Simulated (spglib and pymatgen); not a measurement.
**Sr2MnCu2(SO)2 in I4/mmm**

Space group I4/mmm (No. 139); a = b = 4.1144 Å, c = 17.5658 Å, α = β = γ = 90.00°

| atom | site | symmetry | x | y | z |
|---|---|---|---|---|---|
| Sr | 4e | 4mm | 0.0000 | 0.0000 | 0.0929 |
| Mn | 2b | 4/mmm | 0.0000 | 0.0000 | 0.5000 |
| Cu | 4d | -4m2 | 0.0000 | 0.5000 | 0.2500 |
| S | 4e | 4mm | 0.0000 | 0.0000 | 0.3254 |
| O | 4c | mmm. | 0.0000 | 0.5000 | 0.0000 |

Question: List all atoms of the conventional cell.

Answer: 18 atoms, in fractional coordinates:

```
atom       x       y       z
----  ------  ------  ------
Sr    0.0000  0.0000  0.0929
Sr    0.0000  0.0000  0.9071
Sr    0.5000  0.5000  0.4071
Sr    0.5000  0.5000  0.5929
Mn    0.0000  0.0000  0.5000
Mn    0.5000  0.5000  0.0000
Cu    0.0000  0.5000  0.2500
Cu    0.0000  0.5000  0.7500
Cu    0.5000  0.0000  0.2500
Cu    0.5000  0.0000  0.7500
S     0.0000  0.0000  0.3254
S     0.0000  0.0000  0.6746
S     0.5000  0.5000  0.1746
S     0.5000  0.5000  0.8254
O     0.0000  0.5000  0.0000
O     0.0000  0.5000  0.5000
O     0.5000  0.0000  0.0000
O     0.5000  0.0000  0.5000
```

Coordinates from mp-551219 of the Materials Project (computed, not measured). By spglib and pymatgen, symprec 0.01 Å.
